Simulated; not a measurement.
A user runs the unnamed code on KLaSe2 (Pna2_1, 16 atoms in the cell) and asks whether the run is sound. The aim is a self-consistent single point with DFT, revPBE, plane waves, default PAW files made with PBE.

Input as run:

Input for the unnamed code:
```yaml
crystal:
  lattice:
    - [8.37635400, 0.00000000, 0.00000000]
    - [0.00000000, 9.89220700, 0.00000000]
    - [0.00000000, 0.00000000, 7.97704100]
  atoms:
    - { symbol: K, position_ang: [0.69523738, 6.18262938, 0.00000000] }
    - { symbol: K, position_ang: [7.68111662, 3.70957763, 3.98852050] }
    - { symbol: K, position_ang: [4.88341438, 8.65568113, 0.00000000] }
    - { symbol: K, position_ang: [3.49293962, 1.23652588, 3.98852050] }
    - { symbol: La, position_ang: [0.65335561, 1.23652588, 0.00000000] }
    - { symbol: La, position_ang: [7.72299839, 8.65568113, 3.98852050] }
    - { symbol: La, position_ang: [4.84153261, 3.70957763, 0.00000000] }
    - { symbol: La, position_ang: [3.53482139, 6.18262938, 3.98852050] }
    - { symbol: Se, position_ang: [0.56959207, 1.10792718, 2.91161996] }
    - { symbol: Se, position_ang: [7.80676193, 8.78427982, 6.90014046] }
    - { symbol: Se, position_ang: [4.75776907, 3.83817632, 2.91161996] }
    - { symbol: Se, position_ang: [3.61858493, 6.05403068, 6.90014046] }
    - { symbol: Se, position_ang: [0.79575363, 6.33101248, 3.15093120] }
    - { symbol: Se, position_ang: [7.58060037, 3.56119452, 7.13945169] }
    - { symbol: Se, position_ang: [4.98393063, 8.50729802, 3.15093120] }
    - { symbol: Se, position_ang: [3.39242337, 1.38490898, 7.13945169] }
basis:
  ecutwfc: 30.9 Ry
  ecutrho_ratio: 1
kpoints:
  mp_grid: { grid: [3, 3, 3] }
hamiltonian:
  xc: revpbe
  pseudopotentials: { kind: paw }
scf:
  occupations: { method: methfessel_paxton, width: 0.0037 Ry }
output:
  forces: true
  eigenvalues: true
  stress: true
```

Log, with long lists cut:

```
WARN basis.ecutrho_ratio = 1 (ecutrho = 420.4159175005146 eV) is below the records' recommended cutoff
settings of this run that can trade accuracy for cost: basis.ecutrho_ratio < 4. Do not mix this run's numbers with those of runs without the same settings …
   [... lines left out ...]
Bands: 125, of which v1, the nominal top of the filled ones, is band 104 counted from 1 (103 counted from 0)
Symmetry: 4 space group operations
Space group: Pna21 (ITA 33), of the structure as read, at distance tolerance 8.7e-5 Å
k-points: 8 of 27 (time reversal used)
PAW frozen core: K, regenerated for the run's functional, and the local potential with it
PAW frozen core: La, regenerated for the run's functional, and the local potential with it
PAW frozen core: Se, regenerated for the run's functional, and the local potential with it
Initial density: superposition of atomic densities (neutral atoms: chi_scale 0, normalization atom), corrected by the library's trained network
Initial wavefunctions: pseudopotential atomic-orbital guess
Eigensolver: davidson
Functional: x = revpbe(κ = 1.245, μ = 0.2195149727645171), c = pbe(β = 0.06672455060314922)
SCF iter   1: F=—  HF=-75012.282170 eV  |F-HF|=—  |Δ(HF+E_count)|=         —  Δρ=4.80e-3  dr2=6.45e-2  ethr=1.77e-3  ⟨swp⟩=6.0  Hψ=3644  notcnv=0
all-band conjugate gradients solve this SCF's bands
preconditioner: auto → Resta (q_TF=auto, 2.250 Å⁻¹)
   [... lines left out ...]
SCF iter   7: F=—  HF=-75012.382772 eV  |F-HF|=—  |Δ(HF+E_count)|=   4.46e-5  S|Δr|=    0.00e0  Δρ=4.77e-5  dr2=4.14e-6  ethr=3.92e-9  ⟨swp⟩=2.1  Hψ=1451  notcnv=0  defer=62
SCF iter   8: F=—  HF=-75012.382810 eV  |F-HF|=—  |Δ(HF+E_count)|=   3.79e-5  S|Δr|=    0.00e0  Δρ=6.06e-6  dr2=3.17e-7  ethr=1.99e-9  ⟨swp⟩=3.4  Hψ=2037  notcnv=0  defer=62
SCF iter   9: F=-75012.382810 eV  HF=-75012.382810 eV  |F-HF|=7.80e-8  |Δ(HF+E_count)|=   7.89e-8  S|Δr|=    0.00e0  Δρ=2.42e-6  dr2=1.33e-8  ethr=4.81e-11  ⟨swp⟩=12.9  Hψ=5675  notcnv=0
SCF 1 converged in 9 iterations: F = -75012.382810 eV  dr2 = 1.33e-8
Stability not checked (fill_not_monotonic)
Free energy (F): -75012.382810 eV
Internal energy: -75012.382810 eV  (E = F + TS)
E sigma→0 (E₀):  -75012.382810 eV
Fermi energy:    4.714192 eV
--- Forces (eV/Å), atoms counted from 1 ---
  atom   1  K      0.00464584    -0.09495640     0.04440027
  atom   2  K     -0.00464584     0.09495640     0.04440027
  atom   3  K      0.00464584     0.09495640     0.04440027
  atom   4  K     -0.00464584    -0.09495640     0.04440027
   [... lines left out ...]
  P = ⅓ Tr σ = 9.6410 GPa (96.410 kbar)
  The stress holds the Pulay correction, which leaves out the density cutoff's part. Without it, at fixed plane waves, as pw.x and ABINIT print it …
settings of this run that can trade accuracy for cost: basis.ecutrho_ratio < 4. Do not mix this run's numbers with those of runs without the same settings …
```

Task: Can these results be used? Check the input.

Result: The run is not sound. The fault is a density cutoff or grid that is too coarse. The density and potential grid has to resolve products of orbitals and any augmentation charge. To fix it, restore the density cutoff. The run converged in 9 iterations without an error; against the sound input the free energy drops by 525 meV/atom, the pressure goes from 1.93 to 9.64 GPa, the largest force goes from 0.417 to 0.490 eV/Å and the gap on the mesh goes from 2.881 to 2.733 eV. The full log also holds (shortened here): “WARN basis.ecutrho_ratio = 1 (ecutrho = 420.4159175005146 eV) is below the records' recommended cutoff”. At a fixed set of plane waves, without the program's Pulay estimate, the pressure is 9.44 GPa against 1.93 GPa.

The sound input it was made from differs as follows (other fixes are possible):
```diff
-  ecutrho_ratio: 1
```

With that input, the run converged in 8 iterations: free energy E − TS (on the zero of these files) -75003.9784 eV; top of the valence band (on the code's own zero) 3.36 eV; gap on the k-point mesh 2.88 eV; pressure 1.93 GPa; largest force (vector length) 0.417 eV/Å (DFT, revPBE, plane waves, default PAW files made with PBE).

On the sound input: the starting cell was generated: these elements placed on a structure prototype, without a prior relaxation; it need not be a known phase or ordering of this composition. The unnamed code's pressure includes its estimate of the finite-basis (Pulay) stress.
